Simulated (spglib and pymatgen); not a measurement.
Space group Cmcm (No. 63); a = 5.7619 Å, b = 8.5361 Å, c = 6.6498 Å, α = β = γ = 90.00°

```json
[
 {"atom": "V", "site": "4c", "symmetry": "m2m", "x": "0.0000", "y": "0.3605", "z": "0.2500"},
 {"atom": "In", "site": "4a", "symmetry": "2/m..", "x": "0.0000", "y": "0.0000", "z": "0.0000"},
 {"atom": "O", "site": "8f", "symmetry": "m..", "x": "0.0000", "y": "0.2479", "z": "0.0443"},
 {"atom": "O", "site": "8g", "symmetry": "..m", "x": "0.2572", "y": "0.4758", "z": "0.2500"}
]
```

All O atoms are moved by 0.15 Å along [100], the rest is kept.

Question: Which space group has the crystal after this change?

Answer: Orthorhombic, point group mm2 (order 4, from 8), Pearson symbol oS24. (No energy is implied.) Sites in one of the equivalent settings:

Space group Ama2 (No. 40); a = 6.6498 Å, b = 8.5361 Å, c = 5.7619 Å, α = 90.00°, β = 90.00°, γ = 90.00°

```json
[
 {"atom": "V", "site": "4b", "symmetry": "m..", "x": "0.2500", "y": "0.3605", "z": "0.0000"},
 {"atom": "In", "site": "4a", "symmetry": "..2", "x": "0.0000", "y": "0.0000", "z": "0.0000"},
 {"atom": "O", "site": "8c", "symmetry": "1", "x": "0.0443", "y": "0.2479", "z": "0.9740"},
 {"atom": "O", "site": "4b", "symmetry": "m..", "x": "0.7500", "y": "0.0242", "z": "0.2168"},
 {"atom": "O", "site": "4b", "symmetry": "m..", "x": "0.2500", "y": "0.4758", "z": "0.2311"}
]
```

The structure is the DFT-relaxed one (GGA, GGA+U or r2SCAN) of Materials Project entry mp-22443. By spglib and pymatgen, symprec 0.01 Å.
